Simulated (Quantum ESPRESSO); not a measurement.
```xyz
10
Lattice="0.0000 5.1365 4.9839 5.1365 0.0000 4.9839 5.1365 5.1365 0.0000" Properties=species:S:1:pos:R:3 pbc="T T T"
K      7.7047     7.7047     7.4758
K      2.5682     2.5682     2.4919
Na     5.1365     5.1365     4.9839
Al     0.0000     0.0000     0.0000
Cl     2.3551     5.1365     4.9839
Cl     7.9178     5.1365     4.9839
Cl     5.1365     2.3551     4.9839
Cl     5.1365     7.9178     4.9839
Cl     5.1365     5.1365     2.3158
Cl     5.1365     5.1365     7.6520
```
The cell was made here from a computed Materials Project entry: strained by -2 % along the cube axis and by +1 % across it, atoms relaxed (PBE without dispersion, pw.x of a modified build of Quantum ESPRESSO, symmetry kept). The parent is K2NaAlCl6 in Fm-3m; whether this form has been observed was not checked. Stability against distortions was not tested.

A lattice sum over point charges, one formal value an element (K +1, Na +1, Al +3, Cl -1), with no Sternheimer factor, costs far less than a self-consistent run. Taken along the main axis of each site's self-consistent tensor, it gives:

```
site                    V along that axis, point charges (a.u.)
----------------------  ---------------------------------------
Na (atom 3)                                              -0.003
Al (atom 4)                                              -0.003
Cl1 (atoms 5, 6, 7, 8)                                    0.057
Cl2 (atoms 9, 10)                                         0.064
```

Task: How do the values of PBE PAW (JTH datasets; density from pw.x of Quantum ESPRESSO, gradients reconstructed from it by a script) compare?

Result: 
```csv
site,"Vzz, PAW (a.u.)",PAW over point charges
Na,-0.035,10
Al,-0.048,–
Cl1,1.128,20
Cl2,1.161,18
```
  Cores are frozen. Against all-electron runs on small test molecules, this scheme's |Vzz| missed by −7 % on Al, −3 to −9 % on Cl. Na had no test against all-electron runs.
